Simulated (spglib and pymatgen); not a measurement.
**TbGeAu: one structure**

TbGeAu: hexagonal, a = 4.4262 Å, b = 4.4262 Å, c = 7.4091 Å, α = 90.00°, β = 90.00°, γ = 120.00°.

### Question
Compute d for (-1 3 2) and (3 -2 1) and their interplanar angle.

### Answer
d(-1 3 2) = 1.349 Å, d(3 -2 1) = 1.422 Å, angle between normals 112.8°; both lie in the zone [1 1 -1].

### Question
Compute d for (-1 2 1) and (0 -1 2) and their interplanar angle.

### Answer
d(-1 2 1) = 2.121 Å, d(0 -1 2) = 2.664 Å, angle between normals 111.8°; both lie in the zone [521].

### Question
Compute d for (001) and (2 -1 2) and their interplanar angle.

### Answer
d(001) = 7.409 Å, d(2 -1 2) = 1.900 Å, angle between normals 59.1°; both lie in the zone [120].

Coordinates from mp-1019278 of the Materials Project (computed, not measured). By spglib and pymatgen, symprec 0.01 Å.
